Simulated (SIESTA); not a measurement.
## How far to go with the cutoff of the real-space grid: SnBi (Imm2, 2 atoms in the cell)

```
SnBi
1.0
   -3.09694     3.09694     1.64132
    3.09694    -3.09694     1.64132
    3.09694     3.09694    -1.64132
Sn Bi
1 1
Direct
  0.01523   0.01523   0.00000
  0.25000   0.75000   0.50000
```

Method of the run: GGA PBEsol, numerical atomic orbitals DZP, PseudoDojo PBEsol standard norm-conserving potentials (rewritten from UPF to PSML) in SIESTA.

Base settings: XC.functional = GGA; XC.authors = PBEsol; potentials = PseudoDojo PBEsol standard; PAO.BasisSize = DZP; PAO.EnergyShift = 0.01 Ry; MeshCutoff = 350 Ry; kgrid.MonkhorstPack = 4 4 4; OccupationFunction = MP; OccupationMPOrder = 0; ElectronicTemperature = 1160.45 K.

The second cell is the first with its lattice scaled by 0.98.

The mesh stays at the base's, so the ladder's end is converged at best in this setting alone.

Only quantities that move along the ladder and can be compared are tabulated.

Core times come from one kind of shared machine, to one figure; runs under 30 s give none.

The starting cell comes from a database of computed structures (which also holds hypothetical and non-ambient phases and stackings), without a prior relaxation at this level. Its lattice was rescaled by up to half a per cent. One atom was moved a little off its site on purpose. Values carry the incompleteness of an atom-centred basis. Without a gap this mesh is coarse (it stands for a supercell whose shortest vector is 13 Å).

```csv
MeshCutoff,free energy less the last step's (meV/atom),energy of the compressed cell less the first (meV/atom),pressure (GPa),core time / last (rough)
122 Ry (130 Ry used),-25.97,-1.59,-1.64,–
140 Ry (148 Ry used),-17.66,-2.44,-1.72,–
175 Ry (187 Ry used),-8.69,-3.35,-1.80,–
210 Ry (231 Ry used),-4.88,-3.74,-1.83,–
280 Ry (332 Ry used),-1.71,-4.07,-1.86,0.3
315 Ry (332 Ry used),-1.78,-4.07,-1.86,0.3
350 Ry (360 Ry used),-1.38,-4.03,-1.86,0.3
420 Ry (420 Ry used),-0.79,-4.17,-1.87,0.5
473 Ry (519 Ry used),-0.39,-4.21,-1.87,0.6
525 Ry (590 Ry used),-0.24,-4.36,-1.88,0.7
700 Ry (747 Ry used),-0.08,-4.24,-1.88,0.9
840 Ry (922 Ry used),0.00,-4.25,-1.88,1
```

Coarsest MeshCutoff that holds the free energy within 0.5 meV/atom of the last step, with all finer ones: 473 Ry (519 Ry used); the step before is off by 0.79 meV/atom.

Coarsest MeshCutoff that holds the energy of the compressed cell less the first within 0.2 meV/atom of the last step, with all finer ones: 420 Ry (420 Ry used); the step before is off by 0.21 meV/atom.

Coarsest MeshCutoff that holds the pressure within 0.2 GPa of the last step, with all finer ones: 140 Ry (148 Ry used); the step before is off by 0.24 GPa.

The energy difference between the two cells stays within 1 meV/atom of the last step's from 175 Ry on, the total only from 420 Ry on: much of the error is common to both cells and cancels.

Left out of this page: 5 runs of the series outside the window shown, repeating another row's setting, or not comparable.
